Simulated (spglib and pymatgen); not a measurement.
```
CsTm2Cu3Se5
1.0
    2.05793    -7.34047     0.00000
    2.05793     7.34047     0.00000
    0.00000     0.00000    17.24349
Cs Tm Cu Se
2 4 6 10
Cartesian
  2.05793   6.44318  12.93262
  2.05793  -6.44318   4.31087
  2.05793   4.51630   1.57899
  2.05793  -4.51630  15.66450
  2.05793  -4.51630  10.20073
  2.05793   4.51630   7.04276
  2.05793  -1.21705   9.19061
  2.05793   1.21705   8.05288
  2.05793   1.21705   0.56886
  2.05793  -1.21705  16.67463
  2.05793  -2.28700   4.31087
  2.05793   2.28700  12.93262
  2.05793   0.92182  15.30963
  2.05793  -0.92182   1.93386
  2.05793  -0.92182   6.68789
  2.05793   0.92182  10.55560
  2.05793  -4.84868   7.41849
  2.05793   4.84868   9.82500
  2.05793   4.84868  16.04024
  2.05793  -4.84868   1.20325
  2.05793  -3.84523  12.93262
  2.05793   3.84523   4.31087
```

Question: Find the space group, the conventional cell and the occupied Wyckoff positions.

Answer: Orthorhombic, point group mmm, Pearson symbol oS44; the primitive cell holds 22 atoms. Sites, in one of the equivalent choices of origin:

Space group Cmcm (No. 63); a = 4.116 Å, b = 14.681 Å, c = 17.243 Å, α = 90.00°, β = 90.00°, γ = 90.00°

```csv
atom,site,symmetry,x,y,z
Cs,4c,m2m,0.0000,0.0611,0.7500
Tm,8f,m..,0.0000,0.1924,0.0916
Cu,8f,m..,0.0000,0.4171,0.0330
Cu,4c,m2m,0.0000,0.6558,0.2500
Se,8f,m..,0.0000,0.5628,0.1121
Se,8f,m..,0.0000,0.1697,0.5698
Se,4c,m2m,0.0000,0.2381,0.2500
```

Structure: Materials Project mp-581749, relaxed with DFT. Worked out with spglib and pymatgen to 0.01 Å.
